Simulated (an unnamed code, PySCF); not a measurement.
Process, species as SMILES: C[SiH]O[SiH2]C → [CH2][SiH2]O[SiH2]C
Geometries: B3LYP-D3(BJ)/def2-TZVP minima from the unnamed code, one conformer each, not searched for the lowest. Frequencies are from the unnamed code or PySCF.

Quantity: isomerisation energy (enthalpy at 298 K, with B3LYP-D3(BJ) rigid-rotor harmonic-oscillator terms), in kJ/mol. Cores are frozen in the correlated levels unless marked. UHF or UKS for open shells. No spin-orbit coupling. No relativistic terms. Basis-set limits of correlation are two-point, X^-3; Hartree-Fock from the larger set.

CCSD(T)/CBS(cc-pV(T+d)Z,cc-pV(Q+d)Z) (unnamed code) gives 30.4 kJ/mol.

Another calculation gave 28.8 kJ/mol. Which level was it?
A. r2SCAN0/def2-TZVPD (unnamed code)
B. HSE06/def2-TZVPD (unnamed code)
C. SVWN5/def2-TZVPD (unnamed code)

A, r2SCAN0/def2-TZVPD (unnamed code). The others give 40.4 (HSE06), 62.6 (SVWN5) kJ/mol.
